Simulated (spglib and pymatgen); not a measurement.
**V$_{2}$P: one structure**

The cell below is in an arbitrary setting: basis, origin, orientation and order of atoms are not standard.

```yaml
crystal:
  lattice:
    - [6.14270, 0.00000, 0.00000]
    - [6.14270, -3.26234, -7.53021]
    - [0.00000, 3.26234, 0.00000]
  atoms:
    - { symbol: P, position: [0.64882, 0.56587, 0.74125] }
    - { symbol: P, position: [0.86052, 0.85091, 0.52629] }
    - { symbol: P, position: [0.36378, 0.35091, 0.52629] }
    - { symbol: P, position: [0.14556, 0.06587, 0.74125] }
    - { symbol: V, position: [0.46268, 0.04187, 0.21725] }
    - { symbol: V, position: [0.04666, 0.37491, 0.05029] }
    - { symbol: V, position: [0.67364, 0.15011, 0.82549] }
    - { symbol: V, position: [0.55708, 0.76667, 0.44205] }
    - { symbol: V, position: [0.95226, 0.65011, 0.82549] }
    - { symbol: V, position: [0.12964, 0.87491, 0.05029] }
    - { symbol: V, position: [0.83570, 0.26667, 0.44205] }
    - { symbol: V, position: [0.37970, 0.54187, 0.21725] }
```

Task: Determine the space group and list the independent atoms.

Result: Orthorhombic, point group mmm, Pearson symbol oP12; the primitive cell holds 12 atoms. Sites, in one of the equivalent choices of origin:

Space group Pnma (No. 62); a = 6.143 Å, b = 3.262 Å, c = 7.530 Å, α = β = γ = 90.00°

```tsv
atom	site	symmetry	x	y	z
V	4c	.m.	0.4585	0.2500	0.1665
V	4c	.m.	0.1393	0.7500	0.0583
P	4c	.m.	0.2484	0.2500	0.8575
```

The structure is the DFT-relaxed one (GGA, GGA+U or r2SCAN) of Materials Project entry mp-20541. Worked out with spglib and pymatgen to 0.01 Å.
